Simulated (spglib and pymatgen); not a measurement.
**K$_{3}$GeH$_{2}$NO$_{3}$ in P-1**

Space group P-1 (No. 2); a = 6.468 Å, b = 6.777 Å, c = 7.297 Å, α = 96.29°, β = 101.42°, γ = 91.61°

| atom | site | symmetry | x | y | z |
|---|---|---|---|---|---|
| K | 2i | 1 | 0.7616 | 0.0914 | 0.0289 |
| K | 2i | 1 | 0.6541 | 0.1992 | 0.4827 |
| K | 2i | 1 | 0.2832 | 0.4768 | 0.1300 |
| Ge | 2i | 1 | 0.2142 | 0.2977 | 0.6968 |
| H | 2i | 1 | 0.1142 | 0.1095 | 0.3750 |
| H | 2i | 1 | 0.0321 | 0.3355 | 0.3693 |
| N | 2i | 1 | 0.1597 | 0.2568 | 0.4230 |
| O | 2i | 1 | 0.4336 | 0.1498 | 0.7627 |
| O | 2i | 1 | 0.0041 | 0.7804 | 0.2077 |
| O | 2i | 1 | 0.7226 | 0.4453 | 0.2389 |

Generate every atomic position in the conventional cell.

20 atoms, in fractional coordinates:

```tsv
atom	x	y	z
K	0.2384	0.9086	0.9711
K	0.7616	0.0914	0.0289
K	0.3459	0.8008	0.5173
K	0.6541	0.1992	0.4827
K	0.2832	0.4768	0.1300
K	0.7168	0.5232	0.8700
Ge	0.2142	0.2977	0.6968
Ge	0.7858	0.7023	0.3032
H	0.1142	0.1095	0.3750
H	0.8858	0.8905	0.6250
H	0.0321	0.3355	0.3693
H	0.9679	0.6645	0.6307
N	0.1597	0.2568	0.4230
N	0.8403	0.7432	0.5770
O	0.4336	0.1498	0.7627
O	0.5664	0.8502	0.2373
O	0.0041	0.7804	0.2077
O	0.9959	0.2196	0.7923
O	0.2774	0.5547	0.7611
O	0.7226	0.4453	0.2389
```

Structure: Materials Project mp-697540, relaxed with DFT. Worked out with spglib and pymatgen to 0.01 Å.
